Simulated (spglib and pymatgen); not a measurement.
The cell below is in an arbitrary setting: basis, origin, orientation and order of atoms are not standard.

```
CELL_PARAMETERS angstrom
     11.11656     5.55161     5.88332
     -6.46942    -0.02147    -9.17355
    -12.46823    -5.45897     1.93769
ATOMIC_POSITIONS crystal
  Mg 0.66619 0.64035 0.20883
  Mg 0.16619 0.39035 0.20883
  S  0.42073 0.77216 0.20883
  S  0.41165 0.25854 0.20883
  S  0.92981 0.77216 0.71791
  S  0.90257 0.25854 0.69975
  S  0.42981 0.27670 0.71791
  S  0.91165 0.26308 0.20883
  S  0.92073 0.76762 0.20883
  S  0.40257 0.75400 0.69975
  Yb 0.91619 0.51535 0.70883
  Yb 0.91619 0.51535 0.20883
  Yb 0.41619 0.51535 0.70883
  Yb 0.41619 0.01535 0.20883
```

Q: Reduce this cell to its standard setting and name the space group.

A: Cubic, point group m-3m, Pearson symbol cF56, spinel structure; the primitive cell holds 14 atoms. Sites, in one of the equivalent choices of origin:

Space group Fd-3m, origin choice 1 (No. 227); a = 11.225 Å, b = 11.225 Å, c = 11.225 Å, α = 90.00°, β = 90.00°, γ = 90.00°

| atom | site | symmetry | x | y | z |
|---|---|---|---|---|---|
| Yb | 16c | .-3m | 0.1250 | 0.1250 | 0.1250 |
| Mg | 8b | -43m | 0.5000 | 0.5000 | 0.5000 |
| S | 32e | .3m | 0.3727 | 0.3727 | 0.3727 |

Coordinates from mp-8272 of the Materials Project (computed, not measured). By spglib and pymatgen, symprec 0.01 Å.
